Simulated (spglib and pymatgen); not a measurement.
Space group Fm-3m (No. 225); a = b = c = 8.168 Å, α = β = γ = 90.00°

```tsv
atom	site	symmetry	x	y	z
Zr	4b	m-3m	0.5000	0.5000	0.5000
Co	4a	m-3m	0.0000	0.0000	0.0000
F	24e	4m.m	0.0000	0.0000	0.2501
```

Problem. Compute the powder pattern for Ag Kα radiation (λ = 0.560885 Å).

Solution. Simulated powder pattern, Ag Kα, λ = 0.560885 Å (kinematic, ideal powder, no thermal factors, no anomalous dispersion; the 30 strongest lines at most, above 1 %, up to 2θ = 30°):

```csv
2θ (°),d (Å),I/Imax (%),hkl
6.82,4.716,4.2,(111)
7.88,4.084,100,(200)
11.15,2.888,29,(220)
13.08,2.463,2.7,(311)
13.66,2.358,1.2,(222)
15.79,2.042,31,(400)
17.22,1.874,1.4,(331)
17.67,1.826,46,(420)
19.37,1.667,14,(422)
20.56,1.572,1.2,(511)+(333)
22.40,1.444,20,(440)
23.44,1.381,1.3,(531)
23.78,1.361,22,(442)+(600)
25.08,1.291,6.5,(620)
26.33,1.231,1.5,(622)
27.52,1.179,6.1,(444)
28.67,1.133,9.1,(640)
29.78,1.091,7.6,(642)
```

Structure: Materials Project mp-554222, relaxed with DFT. Analysis: spglib and pymatgen, 0.01 Å.
